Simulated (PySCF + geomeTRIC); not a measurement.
Species: CH₂BF₂, SMILES `B[C](F)F` (H–B–C–F torsion 180°) (charge 0, multiplicity 2).

Q: Give a relaxed geometry from B3LYP-D3(BJ)/def2-TZVP in PySCF + geomeTRIC.

A: This is not unique; one that fits is the end point of this relaxation, one of several conformers (outside a Z-matrix the atoms follow the SMILES, hydrogens last).
Z-matrix (Å, degrees):
```
C
F 1 1.3153
F 1 1.3155 2 109.14
B 1 1.5025 2 125.37 3 -179.96
H 4 1.1851 1 118.12 2 179.89
H 4 1.1853 5 124.06 1 179.99
```
